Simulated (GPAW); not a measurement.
Worked example: self-consistent single point of SnTe (I4mm, 2 atoms in the cell) in GPAW.

Level of theory: PBEsol, GPAW PAW datasets PBEsol (made by gpaw-setup) (plane waves; GPAW 25.7.0).

The change in words: 1 x 1 x 1 supercell, one Te atom moved by 0.02 angstrom along z. Reference geometry:
```xyz
2
Lattice="0.0000 3.1442 3.1442 3.1442 0.0000 3.1442 3.1442 3.1442 0.0000" Properties=species:S:1:pos:R:3 pbc="T T T"
Sn     0.0000     0.0000     0.0000
Te     3.1442     3.1442     3.1442
```

Reference input (self-consistent single point, DFT PBEsol, plane waves, GPAW PAW datasets PBEsol (made by gpaw-setup)): mode = pw; ecut = 550 eV; xc = PBEsol; kpts = 6 6 6; mesh shift (steps) = 0 0 0; occupations.name = fermi-dirac; occupations.width = 0.01 eV; nbands = -4; convergence.density = 1e-05 e/electron; convergence.bands = -2; symmetry.symmorphic = false; symmetry.tolerance = 0.0005. This run's input differs from it in these lines:

```diff
@@ -9,3 +9,3 @@
               scaled_positions=[[0.000000, 0.000000, 0.000000],
-                                [0.500000, 0.500000, 0.500000]],
+                                [0.503180, 0.503180, 0.496820]],
               pbc=True)
```

Output (repeated stretches shortened):

```
     iter     time        total  log10-change:
                         energy   eigst   dens
iter:   1 --:--:--    -8.632533   +0.33
iter:   2 --:--:--    -8.636214   -0.48  -1.52
iter:   3 --:--:--    -8.611747   -0.78  -1.55
iter:   4 --:--:--    -8.613223   -1.98  -1.70
iter:   5 --:--:--    -8.606000c  -3.32  -1.98
iter:   6 --:--:--    -8.604646c  -3.96  -2.32
iter:   7 --:--:--    -8.604643c  -5.00  -3.11
iter:   8 --:--:--    -8.604636c  -5.66  -3.16
iter:   9 --:--:--    -8.604647c  -5.12  -3.22
   [... 4 lines left out ...]
iter:  14 --:--:--    -8.604632c  -6.87  -3.69
iter:  15 --:--:--    -8.604633c  -7.04  -3.64
iter:  16 --:--:--    -8.604634c  -6.84  -3.70
iter:  17 --:--:--    -8.604637c  -7.07  -3.63
iter:  18 --:--:--    -8.604637c  -7.48c -3.65
iter:  19 --:--:--    -8.604633c  -7.41c -3.72
iter:  20 --:--:--    -8.604628c  -6.53  -3.78
iter:  21 --:--:--    -8.604628c  -7.18  -4.18
iter:  22 --:--:--    -8.604628c  -8.14c -4.42
iter:  23 --:--:--    -8.604628c  -8.67c -4.46
iter:  24 --:--:--    -8.604628c  -8.40c -4.64
iter:  25 --:--:--    -8.604628c  -7.83c -4.53
iter:  26 --:--:--    -8.604628c  -8.80c -4.72
iter:  27 --:--:--    -8.604628c  -9.40c -4.72
iter:  28 --:--:--    -8.604628c  -8.15c -4.75
iter:  29 --:--:--    -8.604628c  -9.41c -5.66c
Converged after 29 iterations.

Dipole moment: (-0.000000, -0.000000, 0.023673) |e|*Ang

Energy contributions relative to reference atoms: (reference = -352647.811924)

Kinetic:        +11.976808
Potential:      -12.344176
External:        +0.000000
XC:              -8.360683
Entropy (-ST):   -0.000001
Local:           +0.123424
SIC:             +0.000000
--------------------------
Free energy:     -8.604628
Extrapolated:    -8.604628

Showing only first 2 kpts
 Kpt  Band  Eigenvalues  Occupancy
  0     8      4.22151    2.00000
  0     9      4.22151    2.00000
  0    10      9.71291    0.00000
  0    11      9.71291    0.00000

  1     8      3.71621    2.00000
  1     9      5.61468    2.00000
  1    10      7.27420    0.00000
  1    11      9.84754    0.00000

Fermi level: 6.40501

Gap: 0.176 eV
Transition (v -> c):
  (s=0, k=29, n=9, [0.50, 0.50, 0.50]) -> (s=0, k=29, n=10, [0.50, 0.50, 0.50])
No difference between direct/indirect transitions
Energy (eV): -8.604628

Forces in eV/Ang:
  0 Sn    0.00000    0.00000   -0.01092
  1 Te    0.00000    0.00000    0.01092

Stress tensor:
     0.002509     0.000000     0.000000
     0.000000     0.002509     0.000000
     0.000000     0.000000     0.002451
Stress (GPa, Voigt): [0.4019 0.4019 0.3927 0.     0.     0.    ]
```

The run converged in 29 iterations. GPAW prints stress with tension positive. Against the reference run the free energy is nearly the same (within 1 meV/atom), the pressure hardly changes (-0.41 to -0.40 GPa), the largest force goes from 0.000 to 0.011 eV/Å and the gap on the mesh goes from 0.170 to 0.176 eV.

The starting cell has typed, rounded lattice constants, without a prior relaxation at this level. Its lattice was rescaled by up to half a per cent. For this run, on top of that: 1 x 1 x 1 supercell, one Te atom moved by 0.02 angstrom along z. Spin-orbit coupling is off.

Cost on one core of a shared machine: roughly 40 s.
